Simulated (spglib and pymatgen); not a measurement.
# CoSi$_{4}$Ni$_{3}$: a form to analyse

An unreduced description of a crystal follows.

```
CoSi4Ni3
1.0
    5.11721     3.25824     0.00000
   -5.10284     0.00000    -5.66183
    0.00000     3.25824     0.00000
Co Ni Si
1 3 4
Direct
  0.87224   0.65756   0.55499
  0.86004   0.15826   0.06719
  0.47464   0.27396   0.45259
  0.49184   0.77576   0.93539
  0.91694   0.88416   0.01029
  0.42384   0.03936   0.00339
  0.06714   0.54836   0.86009
  0.28244   0.39096   0.14479
```

Problem. What is the symmetry of this crystal? Give space group, standard cell and sites.

Solution. Monoclinic, point group m, Pearson symbol mP8; the primitive cell holds 8 atoms. Sites, in one of the equivalent choices of origin:

Space group Pm (No. 6); a = 5.117 Å, b = 3.258 Å, c = 5.662 Å, α = γ = 90.00°, β = 90.15°

```
atom  site  symmetry       x       y       z
----  ----  --------  ------  ------  ------
Co      1a         m  0.5071  0.0000  0.3085
Si      1a         m  0.6769  0.0000  0.9267
Si      1a         m  0.1839  0.0000  0.5751
Si      1b         m  0.3252  0.5000  0.0819
Si      1b         m  0.8112  0.5000  0.4177
Ni      1a         m  0.0085  0.0000  0.1903
Ni      1b         m  0.4931  0.5000  0.6921
Ni      1b         m  0.9942  0.5000  0.8078
```

Structure: Materials Project mp-1226011, relaxed with DFT. Worked out with spglib and pymatgen to 0.01 Å.
